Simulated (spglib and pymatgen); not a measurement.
# NaBH4: one structure

```cif
data_H8B2Na2
_chemical_formula_sum 'Na2 B2 H8'
_space_group_name_H-M_alt 'P-421c'
_space_group_IT_number 114
_space_group_name_Hall 'P -4 2n'
_cell_length_a 4.31912
_cell_length_b 4.31912
_cell_length_c 5.75694
_cell_angle_alpha 90.000
_cell_angle_beta 90.000
_cell_angle_gamma 90.000
loop_
_atom_site_label
_atom_site_type_symbol
_atom_site_symmetry_multiplicity
_atom_site_Wyckoff_symbol
_atom_site_fract_x
_atom_site_fract_y
_atom_site_fract_z
_atom_site_occupancy
Na1 Na 2 a 0.00000 0.00000 0.00000 1
B1 B 2 b 0.00000 0.00000 0.50000 1
H1 H 8 e 0.23049 0.01900 0.62160 1
```

Task: Compute the powder pattern for Ag Kα radiation (λ = 0.560885 Å).

Result: Simulated powder pattern, Ag Kα, λ = 0.560885 Å (kinematic, ideal powder, no thermal factors, no anomalous dispersion; the 30 strongest lines at most, above 1 %, up to 2θ = 30°):

```tsv
2θ (°)	I/Imax (%)	hkl
9.31	35	(101)
10.54	100	(110)
11.18	41	(002)
14.92	35	(200)
15.39	63	(112)
17.62	30	(211)
18.40	13	(103)
18.69	34	(202)
21.16	8.5	(220)
22.47	3.4	(004)
23.17	4.4	(301)
23.70	14	(310)
23.78	7.7	(213)
24.00	14	(222)
24.88	12	(114)
26.27	20	(312)
27.08	9.0	(204)
27.67	5.2	(321)
28.19	2.2	(303)
29.20	2.0	(105)+(313)
```

The structure is the DFT-relaxed one (GGA, GGA+U or r2SCAN) of Materials Project entry mp-1101862. By spglib and pymatgen, symprec 0.01 Å.
